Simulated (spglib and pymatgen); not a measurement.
## TbZnNi: one structure

```
TbZnNi
1.0
    6.97520     0.00000     0.00000
   -3.48760     6.04070     0.00000
    0.00000     0.00000     3.75091
Tb Zn Ni
3 3 3
Cartesian
 -2.05915   3.56655   0.00000
  4.11830   0.00000   0.00000
  1.42845   2.47415   0.00000
  1.66847   0.00000   1.87546
  2.65337   4.59576   1.87546
 -0.83423   1.44494   1.87546
  0.00000   0.00000   0.00000
  3.48760   2.01357   1.87546
  0.00000   4.02713   1.87546
```

### Question
Compute the reciprocal basis b1, b2, b3 (a_i·b_j = 2π δ_ij).

### Answer
rows in 1/Å:
```
0.9008  0.5201  0.0000
0.0000  1.0401  0.0000
0.0000  0.0000  1.6751
```

Zone volume 1.569 Å⁻³.

### Question
How many irreducible k-points remain of a Γ-centred 6×6×9 mesh, with time reversal?

### Answer
35 of 324.

The structure is the DFT-relaxed one (GGA, GGA+U or r2SCAN) of Materials Project entry mp-13536. (spglib and pymatgen; tolerance 0.01 Å.)
